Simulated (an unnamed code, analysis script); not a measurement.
## Integrating the holding field of FeSb

For FeSb, rebuild E(M) from the holding fields alone, and find where a free run should settle.

Program: the unnamed code. Level of theory: PBE, PAW set soft_2. Results are calculated unless marked as measured.

The database entry behind the starting cell differs from later determinations by our own check (0.1 to 0.3 % short, probably kX units), so it need not match the best structure at ambient conditions.

**1. Set-up**

Symmetry: P6_3/mmc, No. 194, hexagonal system. The conventional cell has a = 4.060 Å, b = 4.060 Å, c = 5.130 Å, α = 90.00°, β = 90.00°, γ = 120.00°. Nearest to Fe lie 2 Fe at 2.56 Å and 6 Sb at 2.67 Å. Nearest to Sb lie 6 Fe at 2.67 Å. Farther neighbours are not listed.

The cell of this run holds 4 atoms, 2 of them with a starting moment; values «a cell» refer to the cell of the run in question.

**2. One of the runs**

The input, input.yaml:

```yaml
crystal:
  lattice:
    - [4.06, 0.0, 0.0]
    - [-2.03, 3.5160631394, 0.0]
    - [0.0, 0.0, 5.13]
  atoms:
    - { symbol: Fe, position: [0.0, 0.0, 0.0], spin: 0.2125 }
    - { symbol: Fe, position: [0.0, 0.0, 0.5], spin: 0.2125 }
    - { symbol: Sb, position: [0.3333333333, 0.6666666667, 0.25] }
    - { symbol: Sb, position: [0.6666666667, 0.3333333333, 0.75] }
magnetization:
  spin_polarized: true
  initial_magnetization: 0.425
  spin_locking: { lock_magnetization: hard }
kpoints:
  mp_grid: { grid: [11, 11, 8] }
hamiltonian:
  xc: pbe
scf:
  occupations: { method: fermi_dirac, width: 0.05 }
  max_iter: 120
  convergence: { dr2_threshold: 1.0e-08 }
basis:
  ecutwfc: 420.0
```

Launch:

```console
$ dft run input.yaml --threads 1 --pin off --max-ram 2560MiB --backend cpu --events-out ev --progress --plain --runs-dir out
```

Numbers of over 12 decimals in the logs are rounded to 6 here.

Output:

```text
Engine: dft, aarch64-unknown-linux-gnu
Pseudopotentials: kind: paw
Pseudopotential: Fe, paw, valence charge 16, recommended cutoff 420 eV (normal), Fe.paw
Pseudopotential: Sb, paw, valence charge 15, recommended cutoff 420 eV (normal), Sb.paw
Functional definition: PBE
  parameter kappa = 0.804
  parameter beta = 0.066725
  exchange = pbe_x(kappa = kappa, mu = beta*pi^2/3)
[...]
E_nonlocal   = 1165.674744
  E_hartree    = 3510.889530
  E_xc         = -512.660591
  E_vxc        = -496.460787  (∫ρ·V_xc dr)
  E_paw        = -11888.991868  (= ΣΔE_a)
  E_vpaw       = -1597.394917  (= ΣTr[D̂ρ^β])
  E_aug_tail   = 0.001690  (compensation charges beyond the density's cutoff)
  E_ewald      = -7348.979566
  E_smearing   = -0.047407  (= −TS)
  E_closure    = -0.000000  (closes the sum)
  Σ components = -21929.469654   (vs F -21929.469654, Δ=0.00e0)
[key lines of the parts left out:]
SCF converged after 15 iterations
Magnetization: 0.4250 μB (31.2125 up, 30.7875 down)
Free energy (F): -21929.469654 eV
Fermi energy:    14.137112 (↑ 13.981618, ↓ 14.292605) eV
```

The job ended after 62 s (1 thread of Arm Neoverse V2, shared host; peak memory 0.84 GiB).

**3. The table**

The runs differ in the fixed total moment M alone. Energies count from a run without spin. The field is B = (E_F↑ − E_F↓)/2μB.

| M (μB a cell) | E (meV a cell) | B (T) |
| --- | --- | --- |
| 0.425 | -36.70 | -2686 |
| 0.85 | -114.55 | -3343 |
| 1.275 | -194.44 | -3100 |
| 1.7 | -263.39 | -2421 |
| 2.125 | -313.04 | -1646 |
| 2.55 | -343.14 | -695 |
| 2.976 | ? | 59 |
| 3.401 | -338.95 | 913 |
| 3.826 | -301.93 | 2012 |

Wanted: E at M = 2.976 μB.

**4. The relation**

Moving δN electrons from the down to the up channel costs (E_F↑ − E_F↓) δN and raises M by 2 μB δN, so dE/dM = (E_F↑ − E_F↓)/2μB = B, and one tesla is 0.05788 meV per μB. Between neighbours the trapezoid rule gives ΔE ≈ ½ (B₁ + B₂) ΔM × 0.05788:

| from M | to M | ΔE by the rule (meV) | ΔE of the runs (meV) |
| --- | --- | --- | --- |
| 0.425 | 0.85 | -74.16 | -77.86 |
| 0.85 | 1.275 | -79.24 | -79.89 |
| 1.275 | 1.7 | -67.91 | -68.95 |
| 1.7 | 2.125 | -50.03 | -49.65 |
| 2.125 | 2.55 | -28.80 | -30.10 |
| 2.55 | 2.976 | -7.85 | ? |
| 2.976 | 3.401 | 11.96 | ? |
| 3.401 | 3.826 | 35.99 | 37.02 |

So E(2.976) ≈ -343.14 + ½ × (-695 + 59) × 0.426 × 0.05788 = -351.0 meV.

**5. Where the field vanishes**

B changes sign from negative to positive between 2.55 and 2.976 μB, a minimum of E. Linear interpolation puts B = 0 at M = 2.55 + 695 × 0.426 / 754 = 2.94 μB.

**6. Summary of results**

```json
{"predicted energy": "-351 meV", "computed energy": "-350 meV", "moment at B = 0, by hand and by a free run": "2.94 and 2.94 μB"}
```

In words: The rule predicts -351.0 meV, and the run gave -350.4 meV; the trapezoid rule takes B as linear between the points. A free run settled at 2.94 μB, against 2.94 μB by hand. Only parallel starts were used; spin–orbit coupling and spin fluctuations are left out. Energies are free energies at a smearing of 0.05 eV, and with partly filled levels differences shift, at times strongly, as the smearing goes to zero.

[Logs and program files are shortened in this print: banners, set-up blocks, solver, clock and traceback lines can be left out without a mark of their own.]

[Logs are printed without paths, hosts, clocks, repeated set-up lines and the standing remarks that a program may print on its own settings, such as how far it seeks lower states.]

[Hosts, paths, dates, database ids (printed as entryN), source tags and the programs' standing remarks are cut or masked in the printed files.]
